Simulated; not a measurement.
**What Ga2Ag (built on the sites of a database entry of Al2Cu) distorts into**

Aim: this structure of Ga2Ag (built on the sites of a database entry of Al2Cu) is to be tested for unstable modes, and one is followed downhill.

Program: an electronic-structure code. Level of theory: DFT PBEsol, scalar-relativistic, plane waves, PAW. Results are calculated unless marked as measured.

The structure was built from a prototype and need not be the compound's stable phase.

### 1. Starting point

Symmetry: P4/mmm, No. 123, tetragonal system. The conventional cell has a = 3.747 Å, b = 3.747 Å, c = 4.055 Å, α = 90.00°, β = 90.00°, γ = 90.00°. Nearest to Ga lie 4 Ga at 2.65 Å and 4 Ag at 2.76 Å. Ag has 8 Ga at 2.76 Å nearest. Farther neighbours are not listed.

### 2. Phonons on a q mesh

The cell comes from relaxations at this level that are not shown. Stability and thermal properties need the whole zone. Linear response on a 2×2×2 q mesh gives force constants as far as a supercell of that size would.

input.yaml reads:

```yaml
crystal:
  lattice:
    - [3.7472114224, 0.0, 0.0]
    - [0.0, 3.7472114224, 0.0]
    - [0.0, 0.0, 4.0549705113]
  atoms:
    - { symbol: Ga, position: [0.5, 0.0, 0.5] }
    - { symbol: Ga, position: [0.0, 0.5, 0.5] }
    - { symbol: Ag, position: [0.0, 0.0, 0.0] }
kpoints:
  mp_grid: { grid: [12, 12, 16] }
hamiltonian:
  xc: pbesol
scf:
  occupations: { method: methfessel_paxton, width: 0.2 }
output:
  eigenvalues: true
phonons:
  method: dfpt
  qmesh: [2, 2, 2]
  temperatures: { t_max: 1000, t_step: 50 }
  qpath:
    path:
      - [[0.0, 0.0, 0.0], [0.0, 0.5, 0.0], [0.5, 0.5, 0.0], [0.0, 0.0, 0.0], [0.0, 0.0, 0.5], [0.0, 0.5, 0.5], [0.5, 0.5, 0.5], [0.0, 0.0, 0.5]]
      - [[0.0, 0.5, 0.0], [0.0, 0.5, 0.5]]
      - [[0.5, 0.5, 0.0], [0.5, 0.5, 0.5]]
    npoints: 10
```

The run is started by

```console
dft run input.yaml --threads 8 --pin off --max-ram 14336MiB --backend cpu --events-out ev --progress --plain --runs-dir out
```

Numbers of over 12 decimals in the logs are rounded to 6 here.

What it wrote:

```text
Engine: dft, x86_64-unknown-linux-gnu
Pseudopotentials: kind: paw
Pseudopotential: Ga, paw, valence charge 13, recommended cutoff 420 eV (normal), Ga.paw
Pseudopotential: Ag, paw, valence charge 19, recommended cutoff 420 eV (normal), Ag.paw
Functional definition: PBEsol
  exchange = pbesol_x
  correlation = pbesol_c
Crystal: 3 atoms, lattice volume = 56.938 Å³
Basis set: ecut = 420 eV, 1101 PW (Γ), exchange–correlation on 54×54×60 points (8 copies of the dense FFT grid, shifted against one another)
Bands: 27, of which v1, the nominal top of the filled ones, is band 23 counted from 1 (22 counted from 0)
Symmetry: 16 space group operations
k-points: 252 of 2304
Non-local potential: Ga, projectors of the file, l = 0: 2, l = 1: 2, l = 2: 3, l = 3: 1
Non-local potential: Ag, projectors of the file, l = 0: 3, l = 1: 2, l = 2: 2, l = 3: 1
PAW form: soft (Blöchl's): semilocal exchange-correlation on the pseudo side does not see the compensation charge
PAW frozen core: Ga, regenerated for the run's functional, and the local potential with it (the file was generated under x = pbe(κ = 0.804, μ = 0.219515), c = pbe(β = 0.066725))
PAW frozen core: Ag, regenerated for the run's functional, and the local potential with it (the file was generated under x = pbe(κ = 0.804, μ = 0.219515), c = pbe(β = 0.066725))
PAW one-centre angular grid: Ga, 590 points (default); XC on 64 Gauss nodes
PAW one-centre angular grid: Ag, 590 points (default); XC on 64 Gauss nodes
Initial density: superposition of atomic densities (neutral atoms: chi_scale 0, normalization atom), corrected by the library's trained network
Initial wavefunctions: pseudopotential atomic-orbital guess
Functional: x = pbesol(κ = 0.804, μ = 0.123457), c = pbesol(β = 0.046)
SCF iter   1: F=—  HF=-15008.280640 eV  |F-HF|=—  |Δ(HF+E_count)|=         —  Δρ=5.87e-3  dr2=1.92e-2  ethr=1.77e-3  ⟨swp⟩=4.5  Hψ=23765  notcnv=0
preconditioner: auto → LDOS  [metal: Δε(μ)=0.030 eV  Ē_g=14.144 eV  σ=0.200 eV  W_gap=0.13  n_scr=18 (ndim 8)  ℏωp=29.9 eV  f_vac=0.038  D(μ)=0.99/eV (n_scr^D=6)  β→1.0]
SCF iter   2: F=—  HF=-15008.285102 eV  |F-HF|=—  |Δ(HF+E_count)|=   4.46e-3  S|Δr|=    0.00e0  Δρ=7.65e-3  dr2=2.71e-2  ethr=4.26e-5  ⟨swp⟩=2.0  Hψ=14506  notcnv=0
SCF iter   3: F=—  HF=-15008.275904 eV  |F-HF|=—  |Δ(HF+E_count)|=   9.20e-3  S|Δr|=    0.00e0  Δρ=5.70e-4  dr2=1.00e-4  ethr=4.26e-5  ⟨swp⟩=2.0  Hψ=12384  notcnv=0
SCF iter   4: F=—  HF=-15008.275843 eV  |F-HF|=—  |Δ(HF+E_count)|=   6.13e-5  S|Δr|=    0.00e0  Δρ=2.60e-4  dr2=2.79e-5  ethr=2.23e-7  ⟨swp⟩=2.0  Hψ=11477  notcnv=0
SCF iter   5: F=—  HF=-15008.275822 eV  |F-HF|=—  |Δ(HF+E_count)|=   2.09e-5  S|Δr|=    0.00e0  Δρ=2.62e-5  dr2=3.38e-7  ethr=6.19e-8  ⟨swp⟩=2.0  Hψ=11402  notcnv=0
SCF iter   6: F=—  HF=-15008.275818 eV  |F-HF|=—  |Δ(HF+E_count)|=   4.04e-6  S|Δr|=    0.00e0  Δρ=3.74e-6  dr2=6.80e-9  ethr=7.52e-10  ⟨swp⟩=2.0  Hψ=11871  notcnv=0
SCF iter   7: F=—  HF=-15008.275818 eV  |F-HF|=—  |Δ(HF+E_count)|=   1.62e-9  S|Δr|=    0.00e0  Δρ=4.27e-7  dr2=6.19e-11  ethr=1.51e-11  ⟨swp⟩=2.0  Hψ=11934  notcnv=0
SCF iter   8: F=-15008.275818 eV  HF=-15008.275818 eV  |F-HF|=0.00e0  |Δ(HF+E_count)|=  5.09e-11  S|Δr|=    0.00e0  Δρ=2.39e-8  dr2=3.20e-13  ethr=1.00e-12  ⟨swp⟩=6.5  Hψ=32103  notcnv=0
SCF 1 converged in 8 iterations: F = -15008.275818 eV  dr2 = 3.20e-13
  greatest PAW one-centre occupation: 1.001 electrons in one spin orbital (limit 2), on the Ag atom at site 2 (counted from 0), in its partial waves of l = 0
phonons: the bands overlap, so this run is a metal and interpolates without the dipole-dipole term. If the crystal is really an insulator or semiconductor, its LO-TO splitting is missing
NSCF: frozen V_eff on 252 k-points
NSCF: frozen V_eff on 441 k-points
DFPT response loops at q = (0, 0, 0) (fractional): preconditioner auto → Kerker (q_TF=auto, 2.623 Å⁻¹) (partly filled bands, converged f_vac=0.037); β = 1.00, the filter's whole step (`scf.mixing.beta` (0.50) is not read by the response loops under this deck's `scf.mixing.preconditioner`; to damp them name `kerker` or `kerker_dos`, under which they read `scf.mixing.beta`, and type it under 1.00, their step now; both keys bind the ground state too); Broyden in place of MSR1
NSCF: frozen V_eff on 882 k-points
DFPT response loops at q = (0, 0, -0.5) (fractional): mixed as the last ones told, above
NSCF: frozen V_eff on 882 k-points
DFPT response loops at q = (0, -0.5, 0) (fractional): mixed as the last ones told, above
NSCF: frozen V_eff on 882 k-points
DFPT response loops at q = (0, -0.5, -0.5) (fractional): mixed as the last ones told, above
NSCF: frozen V_eff on 882 k-points
DFPT response loops at q = (-0.5, -0.5, 0) (fractional): mixed as the last ones told, above
NSCF: frozen V_eff on 882 k-points
DFPT response loops at q = (-0.5, -0.5, -0.5) (fractional): mixed as the last ones told, above
SCF converged after 8 iterations
Stability not checked: this state was not tested for a lower state beside it, because cold or Methfessel-Paxton smearing, or corrected tetrahedra, fill the levels in a way that the test cannot read (fill_not_monotonic; see scf.lower_state_search)
Free energy (F): -15008.275818 eV
Harris-Foulkes:  -15008.275818 eV  (|F-HF|=0.00e0)
Internal energy: -15008.278035 eV  (E = F + TS)
E sigma→0 (E₀):  -15008.276372 eV
Entropy (-TS):   0.002217 eV (0.739 meV/atom)
Fermi energy:    11.227465 eV
--- Per-component energies (eV) ---
  E_band       = -391.418952
  E_kinetic    = 758.477485
  E_local      = -6439.437681  (includes V_loc(G=0)·N_el)
  E_nonlocal   = 929.584515
  E_hartree    = 2967.989738
  E_xc         = -321.701089
  E_vxc        = -351.606092  (∫ρ·V_xc dr)
  E_paw        = -7727.990596  (= ΣΔE_a)
  E_vpaw       = -1224.416718  (= ΣTr[D̂ρ^β])
  E_aug_tail   = 0.000076  (compensation charges beyond the density's cutoff)
  E_ewald      = -5177.249177
  E_core_change = 2.048695  (= ΣΔE_core)
  E_smearing   = 0.002217  (= −TS)
  E_closure    = 0.000000  (closes the sum)
  Σ components = -15008.275818   (vs F -15008.275818, Δ=0.00e0)
--- Band table (eV; the first three rows and the last of 252) ---
  k-point 0: bands = [... 19 lower, 6.7668, 10.3687, 10.9659, 10.9659, 12.7559, 13.4756, 16.8128, 18.3384]
  k-point 1: bands = [... 19 lower, 6.7668, 10.0306, 11.0292, 11.0292, 12.7404, 13.8577, 16.8455, 18.2830]
  k-point 2: bands = [... 19 lower, 6.7668, 9.3065, 11.2110, 11.2110, 12.6957, 14.6856, 16.9732, 18.1353]
  k-point 251: bands = [... 19 lower, 7.2461, 8.5006, 9.4229, 9.4229, 10.5268, 10.5268, 12.0619, 15.8237]
--- Phonons (Γ-DFPT): 5 representative perturbations + reference (Σ response iterations 15) ---
  ASR residual: 7.681e-5 → 0.000e0 eV/Å²; symmetrization residual: 1.657e-5 eV/Å²
  ASR residual per site (eV/Å²): 1.29e-5 1.29e-5 7.68e-5
  Γ frequencies (cm⁻¹): 0.00 0.00 0.00 76.26 76.26 77.34 163.79 195.58 195.58
--- Phonons (arbitrary-q DFPT): 6 irreducible q on the 2×2×2 mesh ---
  q = [0.0000, 0.0000, 0.0000] (star 1, of the zone-centre solve; hermiticity 5.07e-6, symmetrization 5.75e-12): -0.00 0.00 0.00 76.26 76.26 77.34 163.79 195.58 195.58
  q = [0.0000, 0.0000, -0.5000] (star 1, 5 solved perturbations in 2016 linear systems a pass and spin channel, the states on 441 of 2304 k-point pairs; hermiticity 5.10e-7, symmetrization 1.11e-11): 53.47 53.47 70.07 70.07 71.83 126.40 127.87 182.86 182.86
  q = [0.0000, -0.5000, 0.0000] (star 2, 9 solved perturbations on 441 of 2304 k-point pairs; hermiticity 5.86e-6, symmetrization 1.26e-13): 50.44 50.59 51.39 87.16 106.50 110.13 146.22 155.18 157.10
  q = [0.0000, -0.5000, -0.5000] (star 2, 9 solved perturbations on 441 of 2304 k-point pairs; hermiticity 4.36e-6, symmetrization 2.22e-13): -47.60 59.03 90.00 106.89 109.01 114.32 126.25 142.58 184.87
  q = [-0.5000, -0.5000, 0.0000] (star 1, 5 solved perturbations in 2016 linear systems a pass and spin channel, the states on 441 of 2304 k-point pairs; hermiticity 1.11e-13, symmetrization 5.07e-12): -36.00 60.60 60.60 83.99 83.99 94.86 119.25 186.05 225.66
  q = [-0.5000, -0.5000, -0.5000] (star 1, 5 solved perturbations in 2016 linear systems a pass and spin channel, the states on 441 of 2304 k-point pairs; hermiticity 1.04e-6, symmetrization 9.58e-12): -39.40 -39.40 -33.57 96.73 97.92 122.45 122.45 186.50 238.75
  sum rule: each row above includes the acoustic sum rule's correction from the zone centre's row sums; it moved no ω² by more than (0.44 cm⁻¹)²
  mesh force constants: q→R imaginary residual 1.82e-17; ASR residual 7.681e-5 → 0.000e0 eV/Å²; symmetrization residual 7.105e-15 eV/Å²
  interpolated dispersion: 93 rows × 9 modes
  density of states and harmonic sums: on the 18×18×16 q-mesh, interpolated from the force constants of a 2×2×2 supercell (no non-analytic term)
  largest difference from the sums on the solved wave vectors: F 1.99e-1 eV, S 2.44e-4 and C_V 5.14e-5 eV/K
  zero-point energy: 0.055510 eV/cell   skipped modes (ω ≤ 0): 317, of them read as no rigid motion or as one in doubt: 314 (5.949e-1 modes/cell left out, lowest -47.60 cm⁻¹)   left out of the sums: 6.62e-2 of the cell's modes: C_V's classical limit lies that fraction below 3 k_B per atom; for a crystal, a wire or a layer, F and S can be off by more, and a phonons.interpolated_qmesh denser along its periods is the remedy for the sampling
```

Run time: 3.5 min. Hardware: 8 threads of Intel Xeon Platinum 8488C (Sapphire Rapids), shared host; peak memory 2.1 GiB.

This step gave:

* volume per atom: 18.98 Å³
* gap on the k-mesh: 0 eV
* sum-rule residual before enforcement: 7.68e-5 eV/Å²
* lowest frequency on the path: -47.60 cm⁻¹
* point group: 4/mmm
* highest frequency on the path or at a solved wavevector: 238.8 cm⁻¹
* highest optical mode at the zone centre (no LO-TO term): 195.6 cm⁻¹
* lowest optical zone-centre mode: 76.26 cm⁻¹
* lowest mode on the q mesh (acoustic modes at Γ apart): -47.6 cm⁻¹

Frequencies (cm⁻¹) solved at each irreducible wavevector; negative means imaginary. Frequencies by wavevector, by row:

| q in reciprocal lattice units | star | mode 1 | mode 2 | mode 3 | mode 4 | mode 5 | mode 6 | mode 7 | mode 8 | mode 9 |
| --- | --- | --- | --- | --- | --- | --- | --- | --- | --- | --- |
| 0 0 0 | 1 | 0 | 0 | 0 | 76.3 | 76.3 | 77.3 | 163.8 | 195.6 | 195.6 |
| 0 0 -0.5 | 1 | 53.5 | 53.5 | 70.1 | 70.1 | 71.8 | 126.4 | 127.9 | 182.9 | 182.9 |
| 0 -0.5 0 | 2 | 50.4 | 50.6 | 51.4 | 87.2 | 106.5 | 110.1 | 146.2 | 155.2 | 157.1 |
| 0 -0.5 -0.5 | 2 | -47.6 | 59 | 90 | 106.9 | 109 | 114.3 | 126.2 | 142.6 | 184.9 |
| -0.5 -0.5 0 | 1 | -36 | 60.6 | 60.6 | 84 | 84 | 94.9 | 119.2 | 186.1 | 225.7 |
| -0.5 -0.5 -0.5 | 1 | -39.4 | -39.4 | -33.6 | 96.7 | 97.9 | 122.5 | 122.5 | 186.5 | 238.8 |

Interpolated from a 2×2×2 q mesh, rough between the solved points. The phonon branches at the labelled points (cm⁻¹):

| point | branch 1 | branch 2 | branch 3 | branch 4 | branch 5 | branch 6 | branch 7 | branch 8 | branch 9 |
| --- | --- | --- | --- | --- | --- | --- | --- | --- | --- |
| Γ | 0 | 0 | 0 | 76 | 76 | 77 | 164 | 196 | 196 |
| halfway | 35 | 37 | 51 | 79 | 82 | 85 | 156 | 180 | 181 |
| X | 50 | 51 | 51 | 87 | 106 | 110 | 146 | 155 | 157 |
| halfway | 27 | 52 | 63 | 65 | 86 | 114 | 136 | 164 | 204 |
| M | -36 | 61 | 61 | 84 | 84 | 95 | 119 | 186 | 226 |
| halfway | -18 | 51 | 54 | 58 | 83 | 136 | 144 | 147 | 201 |
| Γ | 0 | 0 | 0 | 76 | 76 | 77 | 164 | 196 | 196 |
| halfway | 36 | 36 | 73 | 74 | 74 | 75 | 156 | 190 | 190 |
| Z | 54 | 54 | 70 | 70 | 72 | 126 | 128 | 183 | 183 |
| halfway | 11 | 65 | 72 | 76 | 98 | 122 | 128 | 168 | 184 |
| R | -48 | 59 | 90 | 107 | 109 | 114 | 126 | 143 | 185 |
| halfway | -44 | 29 | 43 | 94 | 113 | 116 | 124 | 165 | 218 |
| A | -39 | -39 | -34 | 97 | 98 | 122 | 122 | 186 | 239 |
| halfway | -17 | 30 | 38 | 98 | 110 | 126 | 136 | 146 | 207 |
| Z | 54 | 54 | 70 | 70 | 72 | 126 | 128 | 183 | 183 |
| jump to X | 50 | 51 | 51 | 87 | 106 | 110 | 146 | 155 | 157 |
| halfway | -25 | 54 | 70 | 107 | 107 | 117 | 126 | 149 | 176 |
| R | -48 | 59 | 90 | 107 | 109 | 114 | 126 | 143 | 185 |
| jump to M | -36 | 61 | 61 | 84 | 84 | 95 | 119 | 186 | 226 |
| halfway | -35 | 9 | 9 | 96 | 108 | 110 | 110 | 186 | 233 |
| A | -39 | -39 | -34 | 97 | 98 | 122 | 122 | 186 | 239 |

The phonon branches as a text plot (rows in cm⁻¹):

```
    233 |                                   ****            *****
    221 |          ****                    *    **
    209 |        **    *                  *       *
    197 |*              *******          *         *
    185 | **    *  ***     *   **********    ***    **    *******
    173 |   *     *   **  *         **     **   *   *   **
    161 |*** *** *       *******      *   *      * *  **
    149 |   *****       **      *      *          *   *****
    137 |       ***    **        *      **        *    *   *
    125 |      **  * **           ********************  ****    *
    114 |     *  ** *  * *       *    ******    ***   **********
    102 |    ***   * **   *     *    ****  *********  ****** ****
     90 |   ************   *        * ******       ** **  ****
     78 |****   *  * ** ************ **              *   *
     66 |        *******  **     ******             **  *
     54 |   ******** ******      ***   ****        **********
     42 |  **   *        * *  * *         *       **  **
     30 | **     *        *    *    *      *      *          *
     18 |**                ****                  *
      6 |*                  **       *     *    *       *     *
     -6 |         *         *               *
    -18 |              *****                   ** *
    -30 |          * **                     ******       *   ****
    -42 |           *                 **********          ***   *
         Γ    X     M       Γ     Z     R    A       Z|X  R|M   A
```

Symmetry leaves 6 wavevectors to solve. The lowest mode among them, the acoustic zeros apart, lies at q = (0, -0.5, -0.5) and is imaginary, 47.6i cm⁻¹, so the energy falls along it.

### 3. The mode frozen in, largest atomic shift 0 Å

The mode followed lies at q = (0, -0.5, -0.5) with frequency 47.6i cm⁻¹, the softest among the wavevectors solved. At small amplitude the distorted cell has space group no. 65 by a symmetry search on the positions. The undistorted cell that holds it gives the zero of energy on the same k mesh.

System of this step: Ga2Ag (built on the sites of a database entry of Al2Cu). It takes space group P4/mmm (No. 123, tetragonal). The conventional cell has a = 3.747 Å, b = 3.747 Å, c = 4.055 Å, α = 90.00°, β = 90.00°, γ = 90.00°. Nearest to Ga lie 4 Ga at 2.65 Å and 4 Ag at 2.76 Å. Ag has 8 Ga at 2.76 Å nearest. Farther neighbours are not listed.

input.yaml reads:

```yaml
crystal:
  lattice:
    - [-3.7472114224, 0.0, 0.0]
    - [0.0, -3.7472114224, -4.0549705113]
    - [0.0, -3.7472114224, 4.0549705113]
  atoms:
    - { symbol: Ga, position: [0.5, 0.25, 0.75] }
    - { symbol: Ga, position: [0.5, 0.75, 0.25] }
    - { symbol: Ga, position: [0.0, 0.0, 0.5] }
    - { symbol: Ga, position: [0.0, 0.5, 0.0] }
    - { symbol: Ag, position: [1.0, 0.5, 0.5] }
    - { symbol: Ag, position: [1.0, 1.0, 1.0] }
kpoints:
  mp_grid: { grid: [10, 8, 8] }
hamiltonian:
  xc: pbesol
scf:
  occupations: { method: methfessel_paxton, width: 0.2 }
output:
  forces: true
  stress: true
  eigenvalues: true
```

What it wrote:

```text
[...]
Crystal: 6 atoms, lattice volume = 113.876 Å³
Basis set: ecut = 420 eV, 2221 PW (Γ), exchange–correlation on 54×80×80 points (8 copies of the dense FFT grid, shifted against one another)
Bands: 54, of which v1, the nominal top of the filled ones, is band 45 counted from 1 (44 counted from 0)
Symmetry: 16 space group operations
[...]
k-points: 126 of 640
[...]
k-point 0: bands = [... 41 lower, 8.8571, 9.2773, 10.3695, 10.9672, 10.9685, 12.7579, 13.4755, 15.1383, ... 5 higher]
  k-point 1: bands = [... 41 lower, 8.5321, 10.0951, 10.1281, 10.5271, 11.0886, 13.1178, 13.9853, 14.7800, ... 5 higher]
  k-point 2: bands = [... 41 lower, 8.4929, 9.5467, 9.7825, 11.4268, 11.4318, 13.6535, 14.1042, 15.1894, ... 5 higher]
  k-point 125: bands = [... 41 lower, 8.1220, 8.2785, 8.8568, 8.9628, 9.2868, 15.1445, 15.9883, 16.1267, ... 5 higher]
[key lines of the parts left out:]
SCF converged after 6 iterations
Free energy (F): -30016.550579 eV
Fermi energy:    11.209570 eV
P = ⅓ Tr σ = 0.0783 GPa (0.783 kbar)
```

Wall time 3.1 s (8 threads); peak memory 1 GiB.

This step gave:

```
pressure                         : 0.07825 GPa
energy from the undistorted cell : 0 meV/atom
```

The run ends at a pressure of 0.08 GPa.

### 4. The mode frozen in, largest atomic shift 0.45 Å

The atoms are moved along the unstable eigenvector, the largest shift by 0.45 Å, with the cell fixed.

input.yaml, the sections that differ from step 3:

```yaml
crystal:
  lattice:
    - [-3.7472114224, 0.0, 0.0]
    - [0.0, -3.7472114224, -4.0549705113]
    - [0.0, -3.7472114224, 4.0549705113]
  atoms:
    - { symbol: Ga, position: [0.5, 0.25, 0.75] }
    - { symbol: Ga, position: [0.5, 0.75, 0.25] }
    - { symbol: Ga, position: [0.0, 0.05494279, 0.44505721] }
    - { symbol: Ga, position: [0.0, 0.44505721, 0.05494279] }
    - { symbol: Ag, position: [1.0, 0.5600446504, 0.5600446504] }
    - { symbol: Ag, position: [1.0, 0.9399553496, 0.9399553496] }
# kpoints, hamiltonian, scf, output: as in step 3
```

What it wrote:

```text
[...]
Crystal: 6 atoms, lattice volume = 113.876 Å³
Basis set: ecut = 420 eV, 2221 PW (Γ), exchange–correlation on 54×80×80 points (8 copies of the dense FFT grid, shifted against one another)
Bands: 54, of which v1, the nominal top of the filled ones, is band 45 counted from 1 (44 counted from 0)
Symmetry: 8 space group operations
[...]
k-points: 126 of 640
[...]
k-point 0: bands = [... 41 lower, 8.4354, 8.7540, 10.6598, 11.1841, 12.1101, 12.4332, 13.2029, 15.4481, ... 5 higher]
  k-point 1: bands = [... 41 lower, 8.1159, 9.5969, 10.3193, 11.3004, 11.3046, 13.0972, 13.8557, 14.9800, ... 5 higher]
  k-point 2: bands = [... 41 lower, 8.0839, 9.6999, 10.3002, 11.0220, 11.6333, 13.7849, 14.2663, 15.0783, ... 5 higher]
  k-point 125: bands = [... 41 lower, 8.1088, 8.1585, 8.7459, 8.8441, 9.2544, 15.1658, 15.5429, 15.5856, ... 5 higher]
[key lines of the parts left out:]
SCF converged after 7 iterations
Free energy (F): -30016.732271 eV
Fermi energy:    11.248731 eV
P = ⅓ Tr σ = -1.8833 GPa (-18.833 kbar)
```

It took 4 s on 8 threads; peak memory 1 GiB; 30 s of CPU time.

This step gave:

```
pressure                         : -1.883 GPa
energy from the undistorted cell : -30.19 meV/atom
```

The energy, extrapolated to zero smearing, is -30.19 meV/atom against the undistorted cell.

The run ends at a pressure of -1.88 GPa, with forces up to 0.15 eV/Å.

### 5. Energy along the mode, all amplitudes (two of the runs are shown above)

An imaginary frequency means negative curvature, so the energy should fall and then rise again as anharmonic terms take over.

Numbers from this step:

| Quantity | Value |
| --- | --- |
| depth at the lowest point sampled | 30.19 meV/atom |
| largest atomic shift at that point | 0.45 Å |

Energy from the parent against largest atomic shift:

| largest atomic shift (Å) | energy from the parent (meV/atom) |
| --- | --- |
| 0.000 | 0 |
| 0.040 | -0.348 |
| 0.080 | -1.39 |
| 0.140 | -4.21 |
| 0.220 | -10.0 |
| 0.320 | -19.4 |
| 0.450 | -30.2 |
| 0.600 | -11.8 |

Displacement at unit largest shift by atom:

| atom | x (Å) | y (Å) | z (Å) | size |
| --- | --- | --- | --- | --- |
| Ga1 | 0.00 | 0.00 | 0.00 | 0.00 |
| Ga2 | 0.00 | 0.00 | 0.00 | 0.00 |
| Ga3 | 0.00 | 0.00 | -0.99 | 0.99 |
| Ga4 | 0.00 | 0.00 | 0.99 | 0.99 |
| Ag5 | 0.00 | -1.00 | 0.00 | 1.00 |
| Ag6 | 0.00 | 1.00 | 0.00 | 1.00 |

The lowest of the steps tried is at 0.45 Å, 30.2 meV/atom below the parent; the bottom of the well need not coincide with a step.

(Continued in part 2 of 2.)

[Logs are printed without paths, hosts, clocks, repeated set-up lines and the standing remarks that a program may print on its own settings, such as how far it seeks lower states.]

[Hosts, paths, dates, database ids (printed as entryN), source tags and the programs' standing remarks are cut or masked in the printed files.]
